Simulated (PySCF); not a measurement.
Gas-phase reaction: 5 CH3CF3 = 2 C2F6 + 2 C3H6 (propylene) + 3 HF

Method: PySCF energies plus ideal-gas RRHO corrections (1 bar). † marks an energy on the PBE0/def2-TZVP geometry and frequencies. MP2 freezes the core. All species are closed-shell singlets. B3LYP is the form with VWN-RPA correlation. MP2 isn't extrapolated to the basis-set limit.

HF/def2-TZVP† gives ΔH°(298 K) = 350 kJ.

### Question
What do M06-2X/def2-TZVP†, MP2/def2-SVP†, B3LYP/def2-TZVP† give?

### Answer
M06-2X/def2-TZVP†: 350 kJ; MP2/def2-SVP†: 363 kJ; B3LYP/def2-TZVP†: 331 kJ. For scale, ΔH°(298 K) is 350 kJ at this level, 353 kJ at ωB97M-V/def2-TZVP†, and runs from 300 to 593 kJ over the 19 levels computed.
